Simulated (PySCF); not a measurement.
Homolysis of single bonds, series Ga SiH3-H. Isolated molecules, 0 K electronic values unless said otherwise. Strings in code marks are SMILES.

All values below come from r2SCAN-D4/def2-TZVP (PySCF). 

```tsv
species	dipole moment (D)
radical fragment (`[SiH3]`)	0.05
radical fragment (`[SiH3][Ga][SiH3]`)	?
radical fragment (`[SiH3][GaH]`)	0.25
whole molecule (`[GaH3]`)	0.00
```

Task: What belongs in the gaps?

Result: 
- radical fragment (`[SiH3][Ga][SiH3]`), dipole moment (D): 0.17
